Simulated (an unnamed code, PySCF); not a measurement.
This unnamed-code input computes a CCSD(T)/cc-pVDZ energy:

Input for the unnamed code:
```yaml
crystal:
  periodic: [false, false, false]
  atoms:
    - {symbol: C, position_ang: [-0.05708268, 0.68111104, 0.00948209]}
    - {symbol: C, position_ang: [-0.04523983, -0.83840280, -0.01842445]}
    - {symbol: O, position_ang: [0.96314195, 1.39992048, 0.08265507]}
    - {symbol: H, position_ang: [-1.01167625, 1.20910978, -0.03638771]}
    - {symbol: O, position_ang: [-1.10523306, -1.38123355, -0.09061027]}
    - {symbol: H, position_ang: [0.93367193, -1.34600616, 0.02925089]}
    - {symbol: H, position_ang: [1.82866830, 0.93115153, 0.12443260]}
basis:
  gaussian:
    orbitals: cc-pVDZ
total_charge: 1
magnetization: {spin_polarized: false}
correlation: {method: ccsd_t, electrons: outside_noble_gas}
```

Question: Write an input for the same energy in PySCF and say what it gives.

Answer: 
```python
from pyscf import gto, scf, mp, cc as ccmod

mol = gto.M(
    atom='''
    C    -0.05708268    0.68111104    0.00948209
    C    -0.04523983   -0.83840280   -0.01842445
    O     0.96314195    1.39992048    0.08265507
    H    -1.01167625    1.20910978   -0.03638771
    O    -1.10523306   -1.38123355   -0.09061027
    H     0.93367193   -1.34600616    0.02925089
    H     1.82866830    0.93115153    0.12443260
    ''',
    basis='cc-pvdz',
    charge=1,
    spin=0,
    verbose=4,
)

mf = scf.RHF(mol)
mf.conv_tol = 1e-10
mf.max_cycle = 100
mf.kernel()
mp2 = mp.MP2(mf, frozen=4).run()
cc = ccmod.CCSD(mf, frozen=4)
cc.max_cycle = 100
cc.kernel()
et = cc.ccsd_t()
print(f'E(CCSD(T)) = {cc.e_tot + et:.9f}')
```
It gives -227.54391 Eh, and the unnamed code -227.54391 Eh, a difference of 0.00 mEh.

It need not be the lowest isomer of its formula.
